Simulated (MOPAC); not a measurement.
MOPAC input (PM7):

```
PM7 PRECISE GNORM=0.05 LET XYZ UHF MS=0.5 GEO-OK AUX(PRECISION=9) THREADS=1
H2Al

Al    0.08743083 1    0.01634629 1    0.06463959 1
H    -0.35206385 1   -1.45883506 1   -0.37059039 1
H    -0.78453698 1    1.24633333 1   -0.46972425 1
```

From the last part of the output:

```
                                                       MOPAC v23.2.5 Linux

          FINAL HEAT OF FORMATION =         51.49333 KCAL/MOL =     215.44808 KJ/MOL

          COSMO AREA              =         75.64 SQUARE ANGSTROMS
          COSMO VOLUME            =         60.96 CUBIC ANGSTROMS

          GRADIENT NORM           =          0.01641          =       0.00947 PER ATOM
          IONIZATION POTENTIAL    =         11.935470 EV
          ALPHA SOMO LUMO (EV)    =        -11.935 -4.063
          BETA  SOMO LUMO (EV)    =        -12.885 -3.114
          NO. OF ALPHA ELECTRONS  =          3
          NO. OF BETA  ELECTRONS  =          2
          MOLECULAR WEIGHT        =         28.9973         POINT GROUP:  C2v

          MOLECULAR DIMENSIONS (Angstroms)

            Atom       Atom       Distance
            H     3    H     2     2.58315
           Al     1    H     3     1.03250
            H     2    H     3     0.00000

          SCF CALCULATIONS        =          8

   ATOM   CHEMICAL          X               Y               Z
  NUMBER   SYMBOL      (ANGSTROMS)     (ANGSTROMS)     (ANGSTROMS)

     1      Al          0.13350722  *   0.02496088  *   0.09870491  *
     2       H         -0.48373877  *  -1.40308390  *  -0.46157681  *
     3       H         -0.89126035  *   1.14601044  *  -0.55499108  *

                             CARTESIAN COORDINATES

   1   Al        0.133507225     0.024960885     0.098704911
   2    H       -0.483738773    -1.403083904    -0.461576812
   3    H       -0.891260345     1.146010444    -0.554991078

           Empirical Formula: H2 Al  =     3 atoms

      MOLECULAR POINT GROUP   :   C2v

          ALPHA EIGENVALUES
 -13.83362 -13.06088 -11.93547  -4.06287   1.16828   2.14313  17.22855  17.46423
  17.69612  18.59820  20.93664

           BETA EIGENVALUES
 -13.81256 -12.88520  -3.11402  -1.80665   2.14484   2.31132  18.53308  18.63840
  19.08768  19.70424  21.85831

              NET ATOMIC CHARGES AND DIPOLE CONTRIBUTIONS

  ATOM NO.   TYPE          CHARGE      No. of ELECS.   s-Pop       p-Pop       d-Pop
    1         Al          -0.187837        3.1878     1.11987     1.82398     0.24399
    2          H           0.093919        0.9061     0.90608
    3          H           0.093919        0.9061     0.90608
 DIPOLE           X         Y         Z       TOTAL
 POINT-CHG.    -0.741    -0.138    -0.548     0.932
 HYBRID         2.114     0.395     1.563     2.658
 SUM            1.373     0.257     1.015     1.727

          ATOMIC ORBITAL ELECTRON POPULATIONS

     Atom    s        px        py        pz      x^2-y^2     xz        z^2       yz        xy
    1 Al   1.11987   0.62003   0.87584   0.32811   0.03941   0.02647   0.02384   0.05523   0.09905
    2  H   0.90608
    3  H   0.90608

                    (SZ)    =    0.500000
                    (S**2)  =    0.751223

          ATOMIC ORBITAL SPIN POPULATIONS

    Atom   Total    s     px     py     pz   x^2-y^2  xz     z^2    yz     xy
         Atomic
    1 Al  1.0079  0.687  0.187  0.036  0.102  0.004 -0.002  0.001 -0.003 -0.005
    2  H -0.0039 -0.004
    3  H -0.0039 -0.004

 **********************
 *                    *
 * JOB ENDED NORMALLY *
 *                    *
 **********************

 == MOPAC DONE ==
```
